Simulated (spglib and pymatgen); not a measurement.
# AlCrFeO$_{4}$ in Imma

```cif
data_Al4Cr4Fe4O16
_chemical_formula_sum 'Al4 Cr4 Fe4 O16'
_space_group_name_H-M_alt 'Imma'
_space_group_IT_number 74
_space_group_name_Hall '-I 2b 2'
_cell_length_a 5.87232
_cell_length_b 6.04456
_cell_length_c 8.33348
_cell_angle_alpha 90.000
_cell_angle_beta 90.000
_cell_angle_gamma 90.000
loop_
_atom_site_label
_atom_site_type_symbol
_atom_site_symmetry_multiplicity
_atom_site_Wyckoff_symbol
_atom_site_fract_x
_atom_site_fract_y
_atom_site_fract_z
_atom_site_occupancy
Al1 Al 4 d 0.25000 0.25000 0.75000 1
Cr1 Cr 4 a 0.00000 0.00000 0.00000 1
Fe1 Fe 4 e 0.00000 0.25000 0.36687 1
O1 O 8 i 0.22765 0.75000 0.02049 1
O2 O 8 h 0.00000 0.53666 0.24293 1
```

Q: Describe the stacking of atomic layers parallel to (001) and the surface mesh of an ideal cut.

A: Surface mesh 5.872 Å × 6.045 Å, angle 90.0°, area 35.50 Å². The stacking repeats (up to a lateral shift) every 4.167 Å. Layers (atoms within 0.1 Å grouped), per mesh:

```tsv
layer	height (Å)	atoms	formal charge	gap to next (Å)
1	0.00	Fe	+2	0.97
2	0.97	O4 Al2	-2	0.97
3	1.95	Fe	+2	0.94
4	2.89	O2	-4	0.17
5	3.06	Cr2	+6	0.17
6	3.23	O2	-4	0.94
```

With formal charges Al +3, Cr +3, Fe +2, O -2: every repeat unit of whole layers carries a dipole, Tasker type III (polar); the ideal cut needs charge compensation.

Coordinates from mp-1229097 of the Materials Project (computed, not measured). Worked out with spglib and pymatgen to 0.01 Å.
